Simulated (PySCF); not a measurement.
Gas-phase reaction: B2O + 3 O + 2 HF + H2 → 2 BF(OH)2

Energies from PySCF, thermal terms from the rigid-rotor harmonic-oscillator model, ideal gas at 1 bar. † marks an energy on the PBE0/def2-TZVP geometry and frequencies; other levels use their own. CCSD(T) freezes the core. 6-31G* has spherical d functions here. Open shells (unrestricted): O (multiplicity 3); the rest are closed-shell singlets. Spin-orbit splitting is ignored; it lowers the true energy and changes the entropy of O. BF(OH)2: computed as isolated molecules; such fragments, hydroxides, amides, oligomers or adducts are transient or little studied in the gas. CCSD(T) isn't extrapolated to the basis-set limit. Strong static correlation: B2O.

```json
[
 {"level": "BLYP/def2-TZVP†", "ΔH°(298 K), kJ": "-2461"},
 {"level": "CCSD(T)/def2-TZVPP†", "ΔH°(298 K), kJ": "-2404"},
 {"level": "HF/6-31G*", "ΔH°(298 K), kJ": "___"},
 {"level": "PBE0/def2-QZVP†", "ΔH°(298 K), kJ": "___"},
 {"level": "PBE0/def2-SVP†", "ΔH°(298 K), kJ": "-2584"},
 {"level": "PBE0/def2-TZVP", "ΔH°(298 K), kJ": "___"},
 {"level": "LDA/def2-TZVP†", "ΔH°(298 K), kJ": "-2982"},
 {"level": "ωB97M-V/def2-TZVP†", "ΔH°(298 K), kJ": "-2484"},
 {"level": "ωB97X-V/def2-TZVP†", "ΔH°(298 K), kJ": "___"}
]
```

### Question
Some entries are withheld; supply them.

### Answer

- HF/6-31G*, ΔH°(298 K), kJ: -1818
- PBE0/def2-QZVP†, ΔH°(298 K), kJ: -2501
- PBE0/def2-TZVP, ΔH°(298 K), kJ: -2500
- ωB97X-V/def2-TZVP†, ΔH°(298 K), kJ: -2489
